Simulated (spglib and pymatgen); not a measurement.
Space group Pnma (No. 62); a = 10.248 Å, b = 7.030 Å, c = 5.694 Å, α = β = γ = 90.00°

```csv
atom,site,symmetry,x,y,z
Cr,4c,.m.,0.1825,0.7500,0.4594
Ag,4a,-1,0.0000,0.0000,0.0000
Ag,4c,.m.,0.1444,0.2500,0.4804
O,4c,.m.,0.1546,0.2500,0.8987
O,4c,.m.,0.3449,0.2500,0.2485
O,8d,1,0.1139,0.5553,0.3394
```

Question: Which lines does a powder of this crystal give with Ag Kα radiation (λ = 0.560885 Å)?

Answer: Simulated powder pattern, Ag Kα, λ = 0.560885 Å (kinematic, ideal powder, no thermal factors, no anomalous dispersion; the 30 strongest lines at most, above 1 %, up to 2θ = 30°):

```csv
2θ (°),I/Imax (%),hkl
7.77,10,(210)
10.99,100,(301)
11.10,52,(220)
11.21,95,(121)
11.31,40,(002)
11.74,7.7,(102)
11.91,6.6,(311)
13.73,15,(212)
15.12,5.8,(230)
15.57,27,(420)
15.87,29,(222)
16.72,5.2,(501)
18.36,17,(040)
18.90,9.8,(600)
19.10,13,(521)
19.28,29,(422)
19.46,16,(303)
19.59,26,(123)
21.45,28,(341)
21.62,14,(042)
22.08,9.7,(602)
22.56,5.2,(612)
24.63,12,(721)
25.36,6.1,(224)
26.47,7.0,(640)
26.88,13,(343)
27.66,9.1,(424)
28.47,7.1,(161)
28.87,7.7,(642)
29.52,7.6,(723)
```

Structure: Materials Project mp-542882, relaxed with DFT. Analysis: spglib and pymatgen, 0.01 Å.
